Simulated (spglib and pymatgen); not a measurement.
Space group P4₂/mnm (No. 136); a = b = 8.6846 Å, c = 2.9654 Å, α = β = γ = 90.00°

```json
[
 {"atom": "V", "site": "4f", "symmetry": "m.2m", "x": "0.3427", "y": "0.3427", "z": "0.0000"},
 {"atom": "V", "site": "4f", "symmetry": "m.2m", "x": "0.1127", "y": "0.1127", "z": "0.0000"},
 {"atom": "V", "site": "8i", "symmetry": "m..", "x": "0.1267", "y": "0.6149", "z": "0.0000"},
 {"atom": "N", "site": "2b", "symmetry": "m.mm", "x": "0.0000", "y": "0.0000", "z": "0.5000"}
]
```

**Question.** Which reflections appear in the electron diffraction pattern down [001]?

**Answer.** one of each Friedel pair, out to 0.47 1/Å (kinematic intensities, thin crystal, no double diffraction; above 0.5 % of the strongest):

```json
[
 {"hkl": "220", "g (1/Å)": "0.326", "d (Å)": "3.070", "I (%)": "2.2"},
 {"hkl": "2 -2 0", "g (1/Å)": "0.326", "d (Å)": "3.070", "I (%)": "2.2"},
 {"hkl": "310", "g (1/Å)": "0.364", "d (Å)": "2.746", "I (%)": "0.5"},
 {"hkl": "3 -1 0", "g (1/Å)": "0.364", "d (Å)": "2.746", "I (%)": "0.5"},
 {"hkl": "130", "g (1/Å)": "0.364", "d (Å)": "2.746", "I (%)": "0.5"},
 {"hkl": "1 -3 0", "g (1/Å)": "0.364", "d (Å)": "2.746", "I (%)": "0.5"},
 {"hkl": "320", "g (1/Å)": "0.415", "d (Å)": "2.409", "I (%)": "3.0"},
 {"hkl": "3 -2 0", "g (1/Å)": "0.415", "d (Å)": "2.409", "I (%)": "3.0"},
 {"hkl": "230", "g (1/Å)": "0.415", "d (Å)": "2.409", "I (%)": "3.0"},
 {"hkl": "2 -3 0", "g (1/Å)": "0.415", "d (Å)": "2.409", "I (%)": "3.0"},
 {"hkl": "400", "g (1/Å)": "0.461", "d (Å)": "2.171", "I (%)": "100"},
 {"hkl": "040", "g (1/Å)": "0.461", "d (Å)": "2.171", "I (%)": "100"},
 {"hkl": "410", "g (1/Å)": "0.475", "d (Å)": "2.106", "I (%)": "8.4"},
 {"hkl": "4 -1 0", "g (1/Å)": "0.475", "d (Å)": "2.106", "I (%)": "8.4"},
 {"hkl": "140", "g (1/Å)": "0.475", "d (Å)": "2.106", "I (%)": "8.4"},
 {"hkl": "1 -4 0", "g (1/Å)": "0.475", "d (Å)": "2.106", "I (%)": "8.4"}
]
```

The structure is the DFT-relaxed one (GGA, GGA+U or r2SCAN) of Materials Project entry mp-1188283. (spglib and pymatgen; tolerance 0.01 Å.)
